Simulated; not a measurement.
Troubleshooting the program: a failed run on LuZn12 (I4/mmm, 13 atoms in the cell). The aim is a self-consistent single point with DFT, PBEsol, plane waves, default PAW files made with PBE.

Cell that was meant: a = 6.6922 Å, b = 6.6922 Å, c = 6.6922 Å, α = 98.17°, β = 98.17°, γ = 135.70°.

Part of the input:

Input for the program:
```yaml
    - { symbol: Zn, position: [0.715110, 0.500000, 0.215110] }
    - { symbol: Zn, position: [0.500000, 0.715110, 0.215110] }
    - { symbol: Zn, position: [0.500000, 0.284890, 0.784890] }
basis:
  ecutwfc: 50
kpoints:
  mp_grid: { grid: [4, 4, 4] }
hamiltonian:
```

Output (repeated stretches shortened):

```
SCF iter   1: F=—  HF=-51338.927777 eV  |F-HF|=—  |Δ(HF+E_count)|=         —  Δρ=2.62e0  dr2=9.36e3  ethr=1.77e-3  ⟨swp⟩=1.0  Hψ=2031  notcnv=0
all-band conjugate gradients solve this SCF's bands
preconditioner: auto → LDOS
SCF iter   2: F=—  HF=-44713.337949 eV  |F-HF|=—  |Δ(HF+E_count)|=    6.63e3  Δρ=3.97e-1  dr2=5.84e2  ethr=1.77e-3  ⟨swp⟩=14.8  Hψ=11698  notcnv=0  defer=107
   [... lines left out ...]
SCF iter  12: F=—  HF=-44336.254002 eV  |F-HF|=—  |Δ(HF+E_count)|=   2.60e-5  Δρ=6.65e-5  dr2=8.34e-6  ethr=3.77e-8  ⟨swp⟩=2.4  Hψ=1608  notcnv=0  defer=93
SCF iter  13: F=—  HF=-44336.254000 eV  |F-HF|=—  |Δ(HF+E_count)|=   2.24e-6  Δρ=1.17e-5  dr2=2.55e-7  ethr=4.93e-9  ⟨swp⟩=2.7  Hψ=1820  notcnv=0  defer=93
SCF iter  14: F=-44336.254000 eV  HF=-44336.254000 eV  |F-HF|=2.40e-9  |Δ(HF+E_count)|=   4.30e-8  Δρ=8.06e-7  dr2=2.87e-9  ethr=5.92e-11  ⟨swp⟩=15.6  Hψ=6597  notcnv=0
Error: refused after 14 iterations: one_centre_occupation = 4.13e0 (threshold 2.00e0); read on the Zn atom at site 4 (counted from 0), in its partial waves of l = 0. The loop had accepted its state. The figure is how many electrons the atom's PAW partial-wave expansion lays in one spin orbital inside its sphere. Of a state that the partial waves describe, at an atom whose sphere does not reach far into another's, it is at most what a level can hold: about one, and more with the corrected tetrahedra; the threshold leaves room over one. Most likely the run has filled a ghost state, a level that the dataset's projectors bind and the atom lacks (a dataset that is sound under one [...]
```

Question: Find the mistake and give the fix.

Answer: The fault is this: a cutoff meant in Ry typed as a bare number, read as eV. A bare number is read in the key's own unit, and eV, Ry (13.6 eV) and Ha (27.2 eV) lie far apart, so the setting ends up far from the one that was meant. To fix it, convert the value to the unit that the key expects. The run ended without a result after 14 iterations.

An input that runs soundly differs in these lines (not the only fix; some lines may just follow from the change or write a value another way):
```diff
-basis:
-  ecutwfc: 50
```

With that input, the run converged in 9 iterations: free energy E − TS (on the zero of these files) -53984.4437 eV; Fermi level (on the code's own zero) 12.67 eV; pressure -1.34 GPa; largest force (vector length) 0.030 eV/Å (DFT, PBEsol, plane waves, default PAW files made with PBE).

On the sound input: the starting cell comes from a database of computed structures (which also holds hypothetical and non-ambient phases and stackings), without a prior relaxation at this level. Spin-orbit coupling is off. The program's pressure includes its estimate of the finite-basis (Pulay) stress.
